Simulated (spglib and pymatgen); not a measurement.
# Hf2Ge in I4/mcm

Space group I4/mcm (No. 140); a = 6.581 Å, b = 6.581 Å, c = 5.293 Å, α = 90.00°, β = 90.00°, γ = 90.00°

```csv
atom,site,symmetry,x,y,z
Hf,8h,m.2m,0.1558,0.3442,0.0000
Ge,4a,422,0.0000,0.0000,0.2500
```

### Question
What layers does a cut along (110) meet, and what is the surface unit cell?

### Answer
Surface mesh 5.293 Å × 5.353 Å, angle 119.6°, area 24.63 Å². The stacking repeats (up to a lateral shift) every 4.653 Å. Layers (atoms within 0.1 Å grouped), per mesh:

```
layer  height (Å)  atoms  gap to next (Å)
-----  ----------  -----  ---------------
1            0.00    Hf2             1.45
2            1.45     Hf             0.88
3            2.33    Ge2             0.88
4            3.20     Hf             1.45
```

Structure: Materials Project mp-9939, relaxed with DFT. (spglib and pymatgen; tolerance 0.01 Å.)
